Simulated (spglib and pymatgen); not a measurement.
Space group P6₃/mcm (No. 193); a = 9.0391 Å, b = 9.0391 Å, c = 6.5069 Å, α = 90.00°, β = 90.00°, γ = 120.00°

| atom | site | symmetry | x | y | z |
|---|---|---|---|---|---|
| Lu | 4d | 3.2 | 0.3333 | 0.6667 | 0.0000 |
| Lu | 6g | m2m | 0.2894 | 0.2894 | 0.2500 |
| In | 2b | -3.m | 0.0000 | 0.0000 | 0.0000 |
| In | 6g | m2m | 0.3731 | 0.3731 | 0.7500 |

Q: List all atoms of the conventional cell.

A: 18 atoms, in fractional coordinates:

```
atom       x       y       z
----  ------  ------  ------
Lu    0.3333  0.6667  0.0000
Lu    0.3333  0.6667  0.5000
Lu    0.6667  0.3333  0.0000
Lu    0.6667  0.3333  0.5000
Lu    0.0000  0.2894  0.7500
Lu    0.0000  0.7106  0.2500
Lu    0.2894  0.0000  0.7500
Lu    0.2894  0.2894  0.2500
Lu    0.7106  0.0000  0.2500
Lu    0.7106  0.7106  0.7500
In    0.0000  0.0000  0.0000
In    0.0000  0.0000  0.5000
In    0.0000  0.3731  0.2500
In    0.0000  0.6269  0.7500
In    0.3731  0.0000  0.2500
In    0.3731  0.3731  0.7500
In    0.6269  0.0000  0.7500
In    0.6269  0.6269  0.2500
```

Coordinates from mp-1210556 of the Materials Project (computed, not measured). Worked out with spglib and pymatgen to 0.01 Å.
